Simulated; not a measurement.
# Phonons of TiZnSn in the AlB2 type, part 2 of 3

The plan: relax TiZnSn in the AlB2 type, check its phonons, and, if the lattice is stable, compute its Eliashberg function and ρ(T).

DFT LDA, scalar-relativistic, plane waves, PAW.

So far. Step 2 (Relaxation): The largest force is now zero by symmetry and the largest stress component 0.035 GPa. Step 3 (Relaxing cell and atoms): The largest force is now zero by symmetry and the largest stress component 0.0012 GPa. The relaxed cell has a = 4.448, c = 2.965 Å (conventional setting).

The structure was built from a prototype and need not be the compound's stable phase.

### 4. Relaxing tightly for phonons

No force is left; the cell is relaxed once more with another smearing and tight thresholds.

Input file input.yaml:

```yaml
crystal:
  lattice:
    - [4.4478078879, 0.0, 0.0]
    - [-2.223903944, 3.8519146221, 0.0]
    - [0.0, 0.0, 2.9651292724]
  atoms:
    - { symbol: Ti, position: [0.0, 0.0, 0.0] }
    - { symbol: Sn, position: [0.3333333333, 0.6666666667, 0.5] }
    - { symbol: Zn, position: [0.6666666667, 0.3333333333, 0.5] }
kpoints:
  mp_grid: { grid: [9, 9, 10] }
hamiltonian:
  xc: lda
scf:
  occupations: { method: methfessel_paxton, width: 0.2 }
output:
  forces: true
  stress: true
  eigenvalues: true
relax:
  adjacent_minimum: "off"
  f_tol: 0.001
  max_steps: 60
  cell: { stress_tol: 0.01 }
```

Command:

```console
$ dft run input.yaml --threads 4 --pin off --max-ram 10240MiB --backend cpu --events-out ev --progress --plain --runs-dir out
```

Numbers of over 12 decimals in the logs are rounded to 6 here.

Output:

```text
[the first part of the log is left out]
  E_paw        = -6749.682792  (= ΣΔE_a)
  E_vpaw       = -923.685388  (= ΣTr[D̂ρ^β])
  E_aug_tail   = -0.000269  (compensation charges beyond the density's cutoff)
  E_ewald      = -3892.189056
  E_core_change = 2.307990  (= ΣΔE_core)
  E_smearing   = -0.003006  (= −TS)
  E_closure    = 0.000000  (closes the sum)
  Σ components = -11576.407899   (vs F -11576.407899, Δ=0.00e0)
[...]
--- Stress (GPa, compression-positive) ---
       -0.002357      -0.000000       0.000000
       -0.000000      -0.002357       0.000000
        0.000000       0.000000      -0.006153
  P = ⅓ Tr σ = -0.0036 GPa (-0.036 kbar)
--- Band table (eV; the first three rows and the last of 72) ---
[...]
--- Relaxed structure (4 steps of the walk, 4 accepted, 1 SCFs on fresh bases) ---
[...]
cell:  # Å, volume = 50.7922 Å³
    - [4.445163, 2.885019239169221e-11, 0.0]
    - [-2.222581, 3.849624, 0.0]
    - [0.0, 0.0, 2.968184]
  atoms:
    - { symbol: Ti, position: [0, 0, 0.0] }
    - { symbol: Sn, position: [0.333333, 0.666667, 0.5] }
    - { symbol: Zn, position: [0.666667, 0.333333, 0.5] }
```

It took 14 s on 4 threads of Arm Neoverse V1, shared host; peak memory 0.47 GiB.

Step by step:

```
step  energy less that of the first step (eV)  largest force component (eV/Å)  pressure (GPa)  volume (Å³)
   1                                   0.0000                          0.0000           -0.02        50.80
   2                                   0.0000                          0.0000           -0.02        50.80
   3                                   0.0000                          0.0000            0.04        50.77
   4                                   0.0000                          0.0000            0.00        50.79
   5                                   0.0000                          0.0000            0.00        50.79
```

The log counts 1 steps on a newly chosen plane-wave basis, not all of them marked here; energy and pressure can jump at such steps.

```
conventional cell, symmetrised  before  after  change
                         a (Å)   4.448  4.445  -0.1 %
                         b (Å)   4.448  4.445  -0.1 %
                         c (Å)   2.965  2.968  +0.1 %
              volume (Å³/atom)   16.93  16.93  -0.0 %
```

The relaxed structure:

```cif
data_structure
_symmetry_space_group_name_H-M 'P 1'
_symmetry_Int_Tables_number 1
_cell_length_a 4.4452
_cell_length_b 4.4452
_cell_length_c 2.9682
_cell_angle_alpha 90.000
_cell_angle_beta 90.000
_cell_angle_gamma 120.000
_cell_volume 50.79
loop_
_atom_site_label
_atom_site_type_symbol
_atom_site_fract_x
_atom_site_fract_y
_atom_site_fract_z
_atom_site_occupancy
Ti1 Ti 0.00000 0.00000 0.00000 1
Sn2 Sn 0.33333 0.66667 0.50000 1
Zn3 Zn 0.66667 0.33333 0.50000 1
```

This step gave:

```
pressure : -0.003622 GPa
```

The largest force is now zero by symmetry and the largest stress component 0.0062 GPa, small enough for phonons.

### 5. Lattice stability: q 2×2×2, k 4×4×6

Couplings are defined for a stable lattice alone, so phonons come first.

Input file input.yaml:

```yaml
crystal:
  lattice:
    - [4.4451626487, 0.0, 0.0]
    - [-2.2225813244, 3.8496237777, 0.0]
    - [0.0, 0.0, 2.9681844845]
  atoms:
    - { symbol: Ti, position: [0.0, 0.0, 0.0] }
    - { symbol: Sn, position: [0.3333333333, 0.6666666667, 0.5] }
    - { symbol: Zn, position: [0.6666666667, 0.3333333333, 0.5] }
kpoints:
  mp_grid: { grid: [4, 4, 6] }
hamiltonian:
  xc: lda
scf:
  occupations: { method: methfessel_paxton, width: 0.2 }
output:
  eigenvalues: true
phonons:
  method: dfpt
  qmesh: [2, 2, 2]
  temperatures: { t_max: 1000, t_step: 50 }
  qpath:
    path:
      - [[0.0, 0.0, 0.0], [0.5, 0.0, 0.0], [0.33333333, 0.33333333, 0.0], [0.0, 0.0, 0.0], [0.0, 0.0, 0.5], [0.5, 0.0, 0.5], [0.33333333, 0.33333333, 0.5], [0.0, 0.0, 0.5]]
      - [[0.5, 0.0, 0.5], [0.5, 0.0, 0.0]]
      - [[0.33333333, 0.33333333, 0.5], [0.33333333, 0.33333333, 0.0]]
    npoints: 10
```

Output:

```text
Warning: phonons: the dynamical matrix that this run interpolates holds no multipole term above the dipole-dipole one, and a site of this crystal is no centre of inversion, so its interpolated transverse optical and acoustic branches and sound speeds can stay off near Gamma, and the density of states and the thermodynamics with them. What a run solves at a wave vector of phonons.qpoints, Gamma apart, where the deck admits one, is free of this, and under fd what a larger phonons.supercell samples
[...]
Crystal: 3 atoms, lattice volume = 50.792 Å³
Basis set: ecut = 420 eV, 987 PW (Γ), exchange–correlation on 60×60×40 points (8 copies of the dense FFT grid, shifted against one another)
Bands: 23, of which v1, the nominal top of the filled ones, is band 19 counted from 1 (18 counted from 0)
Symmetry: 12 space group operations
k-points: 16 of 96 (time reversal used)
[...]
SCF iter   1: F=—  HF=-11576.442305 eV  |F-HF|=—  |Δ(HF+E_count)|=         —  Δρ=9.54e-3  dr2=2.95e-2  ethr=1.77e-3  ⟨swp⟩=5.2  Hψ=1653  notcnv=0
[...]
SCF iter   9: F=-11576.432657 eV  HF=-11576.432657 eV  |F-HF|=3.64e-12  |Δ(HF+E_count)|=  3.64e-11  S|Δr|=    0.00e0  Δρ=1.62e-7  dr2=7.49e-12  ethr=1.00e-12  ⟨swp⟩=4.9  Hψ=1902  notcnv=0
SCF 1 converged in 9 iterations: F = -11576.432657 eV  dr2 = 7.49e-12
[...]
SCF iter   5: F=-11576.432657 eV  HF=-11576.432657 eV  |F-HF|=0.00e0  |Δ(HF+E_count)|=  3.64e-12  S|Δr|=    0.00e0  Δρ=1.91e-8  dr2=2.60e-13  ethr=1.00e-12  ⟨swp⟩=3.0  Hψ=783  notcnv=0
SCF 2 converged in 5 iterations: F = -11576.432657 eV  dr2 = 2.60e-13
phonons: the bands overlap, so this run is a metal and interpolates without the dipole-dipole term. If the crystal is really an insulator or semiconductor, its LO-TO splitting is missing
NSCF: frozen V_eff on 16 k-points
[...]
DFPT response loops at q = (0, 0, 0) (fractional): preconditioner auto → Kerker (q_TF=auto, 2.599 Å⁻¹) (partly filled bands, converged f_vac=0.000); β = 1.00, the filter's whole step (`scf.mixing.beta` (0.50) is not read by the response loops under this deck's `scf.mixing.preconditioner`; to damp them name `kerker` or `kerker_dos`, under which they read `scf.mixing.beta`, and type it under 1.00, their step now; both keys bind the ground state too); Broyden in place of MSR1
[...]
SCF converged after 9 iterations
Stability not checked: this state was not tested for a lower state beside it, because cold or Methfessel-Paxton smearing, or corrected tetrahedra, fill the levels in a way that the test cannot read (fill_not_monotonic; see scf.lower_state_search)
Free energy (F): -11576.432657 eV
[...]
Internal energy: -11576.427339 eV  (E = F + TS)
E sigma→0 (E₀):  -11576.431328 eV
Entropy (-TS):   -0.005319 eV (-1.773 meV/atom)
Fermi energy:    14.256519 eV
[...]
--- Band table (eV; the first three rows and the last of 16) ---
  k-point 0: bands = [... 15 lower, 11.0966, 11.0966, 12.7931, 13.3933, 15.6793, 15.6793, 15.7295, 15.7295]
  k-point 1: bands = [... 15 lower, 11.5836, 11.5836, 13.0687, 13.6661, 14.3803, 14.3803, 16.5637, 17.2621]
  k-point 2: bands = [... 15 lower, 10.9195, 12.8471, 12.8471, 13.5326, 13.5326, 14.7695, 16.3038, 16.6696]
  k-point 15: bands = [... 15 lower, 9.9010, 9.9104, 11.6436, 12.3162, 15.0134, 15.3236, 15.3781, 16.3393]
--- Phonons (Γ-DFPT): 6 representative perturbations + reference (Σ response iterations 18) ---
  ASR residual: 2.039e-4 → 0.000e0 eV/Å²; symmetrization residual: 1.355e-5 eV/Å²
  ASR residual per site (eV/Å²): 2.01e-5 2.04e-4 3.81e-5
  Γ frequencies (cm⁻¹): 0.00 0.00 0.00 30.02 156.18 179.80 179.80 215.10 215.10
--- Phonons (arbitrary-q DFPT): 4 irreducible q on the 2×2×2 mesh ---
  q = [0.0000, 0.0000, 0.0000] (star 1, of the zone-centre solve; hermiticity 2.85e-6, symmetrization 2.01e-10): -0.00 0.00 0.00 30.02 156.18 179.80 179.80 215.10 215.10
  q = [0.0000, 0.0000, -0.5000] (star 1, 6 solved perturbations in 132 linear systems a pass and spin channel, the states on 28 of 96 k-point pairs; hermiticity 3.79e-7, symmetrization 1.21e-8): -9.23 95.97 95.97 159.12 172.85 200.66 200.66 215.88 215.88
  q = [0.0000, -0.5000, 0.0000] (star 3, 9 solved perturbations on 28 of 96 k-point pairs; hermiticity 1.57e-6, symmetrization 1.93e-10): -28.27 47.95 65.57 91.98 106.31 167.68 174.50 198.83 242.49
[...]
sum rule: each row above includes the acoustic sum rule's correction from the zone centre's row sums; it moved no ω² by more than (0.68 cm⁻¹)²
  mesh force constants: q→R imaginary residual 2.56e-17; ASR residual 2.039e-4 → 0.000e0 eV/Å²; symmetrization residual 7.105e-15 eV/Å²
  interpolated dispersion: 93 rows × 9 modes
  density of states and harmonic sums: on the 16×16×22 q-mesh, interpolated from the force constants of a 2×2×2 supercell (no non-analytic term)
  largest difference from the sums on the solved wave vectors: F 2.59e-1 eV, S 3.39e-4 and C_V 8.00e-5 eV/K
  zero-point energy: 0.076689 eV/cell   skipped modes (ω ≤ 0): 125, of them read as no rigid motion or as one in doubt: 122 (3.216e-1 modes/cell left out, lowest -35.65 cm⁻¹)   left out of the sums: 3.58e-2 of the cell's modes: C_V's classical limit lies that fraction below 3 k_B per atom; for a crystal, a wire or a layer, F and S can be off by more, and a phonons.interpolated_qmesh denser along its periods is the remedy for the sampling
```

Wall time 34 s (4 threads); peak memory 0.51 GiB; 2.1 min of CPU time.

This step gave:

- share of imaginary modes in the plain interpolation between solved wavevectors: 0.0347
- highest frequency, solved or plainly interpolated: 254.7 cm⁻¹

Solved on the 2×2×2 mesh alone; all other wavevectors are interpolated. The phonon branches at the labelled points (cm⁻¹):

```
    point  branch 1  branch 2  branch 3  branch 4  branch 5  branch 6  branch 7  branch 8  branch 9
        Γ         0         0         0        30       156       180       180       215       215
  halfway       -33        39        51        93       140       149       164       219       232
        M       -28        48        66        92       106       168       174       199       242
  halfway        -7        50        66        75       106       176       176       201       237
        K        47        49        52        66        99       178       194       196       231
  halfway       -35        42        55       100       137       141       167       220       232
        Γ         0         0         0        30       156       180       180       215       215
  halfway        19        70        70       113       165       190       190       216       216
        A        -9        96        96       159       173       201       201       216       216
  halfway        25        86       102       133       187       194       211       218       221
        L       -35        76       106       128       179       187       213       226       237
  halfway       -24        69       102       141       182       182       208       215       249
        H         6        64        96       155       178       186       192       217       255
  halfway        26        81       110       125       190       193       207       212       231
        A        -9        96        96       159       173       201       201       216       216
jump to L       -35        76       106       128       179       187       213       226       237
  halfway        14        61        83       130       137       174       188       220       238
        M       -28        48        66        92       106       168       174       199       242
jump to H         6        64        96       155       178       186       192       217       255
  halfway        12        56        67       114       165       186       190       200       242
        K        47        49        52        66        99       178       194       196       231
```

The phonon branches as a text plot (rows in cm⁻¹):

```
    249 |                               *****             ***
    237 |   **********                **     *    ********   ****
    224 | **          **           *****      **  ****
    212 |*  **     ***  ***************************   *   **
    200 |     *****           ******     *  ** *** **  ***  *****
    188 |        **        ***     ************   *  **   *******
    176 |*   *********  ***    ***    ******   * ************ ***
    164 | *** **    * **   ****  **             ** *   ***   *
    152 |* * *        *****    **        ***   *    *     *
    140 |   *        *        *    *    *     *      *     *  *
    128 |   *        *              * **    *     *****     *
    116 |           *        *       *       *         *     * *
    104 |   ******** *             ** **** ** *   *    ***      *
     91 |     **    * *     * ******      *   **** **   ***   *
     79 |  *    *  *                ****     *    *  **    **  *
     67 |    ********  *   * *          *****      *** ****  *  *
     55 | * *   **** *      *                         *    *****
     43 |  *****  * ****   *                           ***     **
     31 |***     *     ****                   *       *        *
     19 |*              * ****     **       ** *     * *      *
      7 |*                    **  *  *    *               ****
     -5 |*         *    **      **         *    **
    -17 | *     *                        *          *   *
    -29 |  *****    ****              ***         **     *
         Γ    M   K      Γ       A     L  H     A|L     M|H     K
```

Lowest modes at the softest wavevector of the mesh. Modes at q = (0.000, 0.500, 0.500), with each element's share of the kinetic energy (negative means imaginary):

```
mode  frequency (cm⁻¹)  Ti %  Sn %  Zn %
   1             -34.8    20     5    75
   2              76.5     0    62    38
   3             106.1    33    44    22
   4             128.0    10    78    12
   5             179.1    31     2    68
   6             186.8   100     0     0
```

Displacements in mode 1 (-34.8 cm⁻¹), the largest set to 1, in the home cell:
```
Ti1  0.00 -0.61  0.00
Sn2  0.00  0.00 -0.19
Zn3  0.00  0.00 -1.00
```

Displacements in mode 5 (179.1 cm⁻¹), the largest set to 1, in the home cell:
```
Ti1  0.00  0.00 -0.79
Sn2  0.00 -0.11  0.00
Zn3  0.00 -1.00  0.00
```

Among the solved wavevectors the lowest mode, translations apart, is -34.8 cm⁻¹, imaginary.

(Part 2 of 3 ends here.)

[Logs are printed without paths, hosts, clocks, repeated set-up lines and the standing remarks that a program may print on its own settings, such as how far it seeks lower states.]

[Hosts, paths, dates, database ids (printed as entryN), source tags and the programs' standing remarks are cut or masked in the printed files.]
